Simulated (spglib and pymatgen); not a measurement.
**Zr6Zn23Si in Fm-3m**

Space group Fm-3m (No. 225); a = b = c = 12.2845 Å, α = β = γ = 90.00°

```tsv
atom	site	symmetry	x	y	z
Zr	24e	4m.m	0.0000	0.0000	0.2883
Zn	32f	.3m	0.1240	0.1240	0.1240
Zn	24d	m.mm	0.0000	0.2500	0.2500
Zn	32f	.3m	0.3344	0.3344	0.3344
Zn	4a	m-3m	0.0000	0.0000	0.0000
Si	4b	m-3m	0.5000	0.5000	0.5000
```

How many optical modes are there at Γ, of which symmetry, and which show in IR and Raman spectra?

Point group m-3m, 30 atoms in the primitive cell, 90 modes. Γ = 3A1g + 3Eg + 3T1g + 5T2g + 3A2u + 3Eu + 11T1u + 5T2u. Acoustic: T1u. IR active: 10T1u. Raman active: 3A1g + 3Eg + 5T2g. Silent: 3T1g + 3A2u + 3Eu + 5T2u. (Labels as in phonopy's character tables, standard setting.)

The structure is the DFT-relaxed one (GGA, GGA+U or r2SCAN) of Materials Project entry mp-1207426. Worked out with spglib and pymatgen to 0.01 Å.
